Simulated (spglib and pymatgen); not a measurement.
# LaMg₂ in P6₃/mmc

Space group P6₃/mmc (No. 194); a = b = 6.2161 Å, c = 10.1291 Å, α = β = 90.00°, γ = 120.00°

```csv
atom,site,symmetry,x,y,z
La,4f,3m.,0.3333,0.6667,0.0716
Mg,2a,-3m.,0.0000,0.0000,0.0000
Mg,6h,mm2,0.3399,0.1700,0.2500
```

**Question.** Decompose the zone-centre vibrations into irreducible representations and say which are IR or Raman active.

**Answer.** Point group 6/mmm, 12 atoms in the primitive cell, 36 modes. Γ = 2A1g + A2g + 2B1g + 2E1g + 3E2g + 3A2u + B1u + 3B2u + 4E1u + 3E2u. Acoustic: A2u + E1u. IR active: 2A2u + 3E1u. Raman active: 2A1g + 2E1g + 3E2g. Silent: A2g + 2B1g + B1u + 3B2u + 3E2u. (Labels as in phonopy's character tables, standard setting.)

The structure is the DFT-relaxed one (GGA, GGA+U or r2SCAN) of Materials Project entry mp-1095697. (spglib and pymatgen; tolerance 0.01 Å.)
